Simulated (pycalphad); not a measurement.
CALPHAD calculation (pycalphad, COST 507 light-alloy database (1999)), 1 atm. These are 1990s assessments: newer ones move some temperatures and phases. Diffusion is slow at the low end, where real alloys seldom reach equilibrium.

### Question
How does the equilibrium phase assembly of Ti-70.6Nb (at.%) change on cooling from 2727 °C to 227 °C?

### Answer
| T (°C) | phases above | phases below |
|---|---|---|
| 2213.3 | liquid | bcc + liquid |
| 2107.8 | bcc + liquid | bcc |
| 532.9 | bcc | bcc + hcp |
Changes were sought between steps of 50 K, so a narrower field can be missed.
